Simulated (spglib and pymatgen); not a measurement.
## Zn2GaAgSe4: one structure

```
Zn2GaAgSe4
1.0
   -2.94230     2.94230     5.70925
    2.94230    -2.94230     5.70925
    2.94230     2.94230    -5.70925
Zn Ga Ag Se
2 1 1 4
Direct
  0.25000   0.75000   0.50000
  0.75000   0.25000   0.50000
  0.00000   0.00000   0.00000
  0.50000   0.50000   0.00000
  0.89300   0.36486   0.00000
  0.63514   0.63514   0.52814
  0.36486   0.89300   0.00000
  0.10700   0.10700   0.47186
```

Compute the reciprocal basis b1, b2, b3 (a_i·b_j = 2π δ_ij).

rows in 1/Å:
```
0.0000  1.0677  0.5503
1.0677  0.0000  0.5503
1.0677  1.0677  0.0000
```

Zone volume 1.255 Å⁻³.

How many irreducible k-points remain of a Γ-centred 6×6×6 mesh, with time reversal?

30 of 216.

Coordinates from mp-1206353 of the Materials Project (computed, not measured). Worked out with spglib and pymatgen to 0.01 Å.
